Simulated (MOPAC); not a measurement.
Input file for MOPAC: PM6 on C4H10O (SMILES CCCCO).

```
PM6 1SCF PRECISE CHARGE=0 THREADS=1
C4H10O

C     -2.15117217 1     0.13699205 1    -0.19718909 1
C     -0.79107151 1    -0.55052647 1    -0.27658615 1
C      0.35678878 1     0.34602909 1     0.18299480 1
C      1.71357382 1    -0.33653109 1     0.09431361 1
O      2.78097183 1     0.47304072 1     0.57746031 1
H     -2.95314076 1    -0.52571065 1    -0.52706644 1
H     -2.17702754 1     1.03016864 1    -0.82599254 1
H     -2.37448592 1     0.44748978 1     0.82611574 1
H     -0.80459181 1    -1.45849880 1     0.33479445 1
H     -0.60699652 1    -0.87868501 1    -1.30473849 1
H      0.37260907 1     1.25670674 1    -0.42873967 1
H      0.19224207 1     0.66643932 1     1.21600958 1
H      1.72524436 1    -1.23268572 1     0.71762407 1
H      1.90626923 1    -0.65560268 1    -0.93874866 1
H      2.81078710 1     1.28137407 1     0.05434048 1
```

It printed:

```
*******************************************************************************
 **                                                                           **
 **                              MOPAC v23.2.5                                **
 **                                                                           **
 *******************************************************************************
 ** MOPAC's Digital Object Identifier: https://doi.org/10.5281/zenodo.6511958 **
 **                                                                           **
 ** Please cite the open-source release paper for use of this MOPAC version:  **
 ** J. E. Moussa and J. J. P. Stewart (2026)                                  **
 ** MOPAC: An open-source semiempirical molecular orbital program             **
 ** J. Open Source Softw., 11(119), 8025, https://doi.org/10.21105/joss.08025 **
 *******************************************************************************

                              PM6 CALCULATION RESULTS

 *******************************************************************************
 *  PM6        - The PM6 Hamiltonian to be used
 *
 *
 *
 *                 CHARGE ON SYSTEM = 0
 *
 *
 *
 *  PRECISE    - TIGHTER CRITERIA TO BE USED
 *  1SCF       - DO 1 SCF AND THEN STOP
 *  THREADS=1  - MULTI-THREADING NOT USED
 *  T=         - A TIME OF 172800.0 SECONDS REQUESTED
 *  DUMP=N     - RESTART FILE WRITTEN EVERY 7200.0 SECONDS REQUESTED
 *******************************************************************************
PM6 1SCF PRECISE CHARGE=0 THREADS=1
 C4H10O

   ATOM   CHEMICAL          X               Y               Z
  NUMBER   SYMBOL      (ANGSTROMS)     (ANGSTROMS)     (ANGSTROMS)

     1       C         -2.15117217  *   0.13699205  *  -0.19718909  *
     2       C         -0.79107151  *  -0.55052647  *  -0.27658615  *
     3       C          0.35678878  *   0.34602909  *   0.18299480  *
     4       C          1.71357382  *  -0.33653109  *   0.09431361  *
     5       O          2.78097183  *   0.47304072  *   0.57746031  *
     6       H         -2.95314076  *  -0.52571065  *  -0.52706644  *
     7       H         -2.17702754  *   1.03016864  *  -0.82599254  *
     8       H         -2.37448592  *   0.44748978  *   0.82611574  *
     9       H         -0.80459181  *  -1.45849880  *   0.33479445  *
    10       H         -0.60699652  *  -0.87868501  *  -1.30473849  *
    11       H          0.37260907  *   1.25670674  *  -0.42873967  *
    12       H          0.19224207  *   0.66643932  *   1.21600958  *
    13       H          1.72524436  *  -1.23268572  *   0.71762407  *
    14       H          1.90626923  *  -0.65560268  *  -0.93874866  *
    15       H          2.81078710  *   1.28137407  *   0.05434048  *



          CARTESIAN COORDINATES

    NO.       ATOM           X           Y           Z

     1         C         -2.1512      0.1370     -0.1972
     2         C         -0.7911     -0.5505     -0.2766
     3         C          0.3568      0.3460      0.1830
     4         C          1.7136     -0.3365      0.0943
     5         O          2.7810      0.4730      0.5775
     6         H         -2.9531     -0.5257     -0.5271
     7         H         -2.1770      1.0302     -0.8260
     8         H         -2.3745      0.4475      0.8261
     9         H         -0.8046     -1.4585      0.3348
    10         H         -0.6070     -0.8787     -1.3047
    11         H          0.3726      1.2567     -0.4287
    12         H          0.1922      0.6664      1.2160
    13         H          1.7252     -1.2327      0.7176
    14         H          1.9063     -0.6556     -0.9387
    15         H          2.8108      1.2814      0.0543

 General Reference for PM6:
 "Optimization of Parameters for Semiempirical Methods V: Modification of NDDO Approximations
 and Application to 70 Elements", J. J. P. Stewart, J. Mol. Mod., 13, 1173-1213 (2007)
 URL: https://link.springer.com/article/10.1007/s00894-007-0233-4

           Empirical Formula: C4 H10 O  =    15 atoms



      MOLECULAR POINT GROUP   :   C1


      RHF CALCULATION, NO. OF DOUBLY OCCUPIED LEVELS = 16


 -------------------------------------------------------------------------------
 PM6 1SCF PRECISE CHARGE=0 THREADS=1
 C4H10O



     1SCF WAS SPECIFIED, SO BFGS WAS NOT USED
     SCF FIELD WAS ACHIEVED


                              PM6 CALCULATION
                                                       MOPAC v23.2.5 Linux




          FINAL HEAT OF FORMATION =        -65.64762 KCAL/MOL =    -274.66963 KJ/MOL


          COSMO AREA              =        127.14 SQUARE ANGSTROMS
          COSMO VOLUME            =        112.57 CUBIC ANGSTROMS

          IONIZATION POTENTIAL    =         10.480889 EV
          HOMO LUMO ENERGIES (EV) =        -10.481  2.762
          NO. OF FILLED LEVELS    =         16
          MOLECULAR WEIGHT        =         74.1224         POINT GROUP:  C1

          MOLECULAR DIMENSIONS (Angstroms)

            Atom       Atom       Distance
            H    15    H     6     6.06848
            H    13    H     7     3.55183
            H     8    H    14     2.79987


          SCF CALCULATIONS        =          1





   ATOM   CHEMICAL          X               Y               Z
  NUMBER   SYMBOL      (ANGSTROMS)     (ANGSTROMS)     (ANGSTROMS)

     1       C         -2.15117217  *   0.13699205  *  -0.19718909  *
     2       C         -0.79107151  *  -0.55052647  *  -0.27658615  *
     3       C          0.35678878  *   0.34602909  *   0.18299480  *
     4       C          1.71357382  *  -0.33653109  *   0.09431361  *
     5       O          2.78097183  *   0.47304072  *   0.57746031  *
     6       H         -2.95314076  *  -0.52571065  *  -0.52706644  *
     7       H         -2.17702754  *   1.03016864  *  -0.82599254  *
     8       H         -2.37448592  *   0.44748978  *   0.82611574  *
     9       H         -0.80459181  *  -1.45849880  *   0.33479445  *
    10       H         -0.60699652  *  -0.87868501  *  -1.30473849  *
    11       H          0.37260907  *   1.25670674  *  -0.42873967  *
    12       H          0.19224207  *   0.66643932  *   1.21600958  *
    13       H          1.72524436  *  -1.23268572  *   0.71762407  *
    14       H          1.90626923  *  -0.65560268  *  -0.93874866  *
    15       H          2.81078710  *   1.28137407  *   0.05434048  *

                             CARTESIAN COORDINATES

   1    C       -2.151172170     0.136992050    -0.197189090
   2    C       -0.791071510    -0.550526470    -0.276586150
   3    C        0.356788780     0.346029090     0.182994800
   4    C        1.713573820    -0.336531090     0.094313610
   5    O        2.780971830     0.473040720     0.577460310
   6    H       -2.953140760    -0.525710650    -0.527066440
   7    H       -2.177027540     1.030168640    -0.825992540
   8    H       -2.374485920     0.447489780     0.826115740
   9    H       -0.804591810    -1.458498800     0.334794450
  10    H       -0.606996520    -0.878685010    -1.304738490
  11    H        0.372609070     1.256706740    -0.428739670
  12    H        0.192242070     0.666439320     1.216009580
  13    H        1.725244360    -1.232685720     0.717624070
  14    H        1.906269230    -0.655602680    -0.938748660
  15    H        2.810787100     1.281374070     0.054340480


           Empirical Formula: C4 H10 O  =    15 atoms



      MOLECULAR POINT GROUP   :   C1


                  EIGENVALUES
 -30.27916 -28.49997 -25.62304 -22.35033 -20.74224 -17.89829 -16.38410 -15.39540
 -15.01683 -13.77601 -13.65149 -12.90895 -12.15634 -11.94840 -11.51376 -10.48089
   2.76156   3.70303   4.19383   4.48645   5.08704   5.42344   5.61407   5.77443
   5.80660   6.02269   6.09258   6.36621   6.47060   6.75768


              NET ATOMIC CHARGES AND DIPOLE CONTRIBUTIONS

  ATOM NO.   TYPE          CHARGE      No. of ELECS.   s-Pop       p-Pop
    1          C          -0.462085        4.4621     1.08072     3.38136
    2          C          -0.207275        4.2073     1.07321     3.13406
    3          C          -0.347434        4.3474     1.09198     3.25545
    4          C           0.000473        3.9995     1.08541     2.91412
    5          O          -0.532844        6.5328     1.81524     4.71760
    6          H           0.147989        0.8520     0.85201
    7          H           0.148315        0.8517     0.85168
    8          H           0.150232        0.8498     0.84977
    9          H           0.128085        0.8719     0.87191
   10          H           0.125556        0.8744     0.87444
   11          H           0.141641        0.8584     0.85836
   12          H           0.156806        0.8432     0.84319
   13          H           0.140533        0.8595     0.85947
   14          H           0.108563        0.8914     0.89144
   15          H           0.301444        0.6986     0.69856
 DIPOLE           X         Y         Z       TOTAL
 POINT-CHG.    -1.745    -0.251    -1.320     2.202
 HYBRID         0.077     0.482    -0.112     0.501
 SUM           -1.668     0.231    -1.432     2.211


          ATOMIC ORBITAL ELECTRON POPULATIONS

     Atom    s        px        py        pz
    1  C   1.08072   1.05992   1.14695   1.17449
    2  C   1.07321   0.95542   1.05095   1.12769
    3  C   1.09198   0.99971   1.09083   1.16491
    4  C   1.08541   0.85507   0.97009   1.08896
    5  O   1.81524   1.58698   1.44259   1.68803
    6  H   0.85201
    7  H   0.85168
    8  H   0.84977
    9  H   0.87191
   10  H   0.87444
   11  H   0.85836
   12  H   0.84319
   13  H   0.85947
   14  H   0.89144
   15  H   0.69856

 **********************
 *                    *
 * JOB ENDED NORMALLY *
 *                    *
 **********************




 == MOPAC DONE ==
```

The run finished.

Cost: very roughly 0.020 core-seconds.
